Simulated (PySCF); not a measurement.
Computed with TPSSh-D3(BJ)/def2-TZVP in PySCF. Gas-phase values, no solvent. One relaxed conformer stands for a flexible species; it need not be the lowest. Excitations are Tamm–Dancoff values on a coarser integration grid. The basis has no diffuse functions, so Rydberg states are missing or too high.

Reference species (SMILES): `C=[OH+]` (charge +1, multiplicity 1).

```yaml
T1 excitation (TDA): 5.37 eV
S1–T1 gap (TDA): 0.88 eV
LUMO: -10.59 eV
```

Changed species: `[H]/[O+]=C\C(C)=O` (O–C–C–O torsion 0°) (X = acetyl, proton added; the reference has X = H, proton added).

Problem. Give the shifts of the T1 excitation (TDA), S1–T1 gap (TDA) and LUMO.

Solution. the T1 excitation (TDA) falls by 3.10 eV, to 2.27 eV; the S1–T1 gap (TDA) drops by 0.34 eV, to 0.54 eV; the LUMO rises by 0.16 eV, to -10.43 eV.
